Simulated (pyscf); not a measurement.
This saddle point was located with ωB97X-D3(BJ)/def2-SVP in PySCF.

```xyz
11

Si    -2.7107     0.3703    -0.3363
S     -1.3766    -1.0512     0.6652
Ge     0.6743    -0.1646    -0.4020
H     -2.7220    -0.0756    -1.7520
H     -4.0473     0.2200     0.2896
H     -2.1388     1.7231    -0.1589
H      1.9869    -0.5739     0.2558
H      0.4054    -1.2599    -1.4846
H      0.5007     1.1495    -1.1627
Br     0.3714     1.4303     1.8011
H     -1.1102    -0.2096     1.7290
```

Surface: singlet, charge 0. Lowest wavenumbers (cm⁻¹): 204i, 36, 86, 117, 179.

Task: What reaction is this the transition state of?

Result: H₃Si–S–GeH₃ (SMILES [SiH3][S][GeH3]) + HBr (SMILES Br) ⇌ H₃Si–SH (SMILES [SiH3]S) + H₃Ge–Br (SMILES [GeH3][Br]), a four-centre exchange read from left to right: Ge–S, Br–H broken and H–S, Br–Ge formed. At ωB97M-D3(BJ)/def2-TZVP it lies +96.4 kJ/mol from the left side and +126.9 kJ/mol from the right (each side as separated species at their lowest minima found). On the reactant side the descent ends in a complex, 20.9 kJ/mol under the separated species and 105.3 kJ/mol under the saddle at ωB97X-D3(BJ)/def2-TZVP. On the product side the descent ends in a complex, 19.8 kJ/mol under the separated species and 132.6 kJ/mol under the saddle at ωB97X-D3(BJ)/def2-TZVP. At ωB97X-D3(BJ)/def2-TZVP the barrier from the zero used here is 84.4 kJ/mol. This is the saddle that the search found; another between the same sides may lie lower. Elements up to Kr have no core potential and no relativistic terms here.
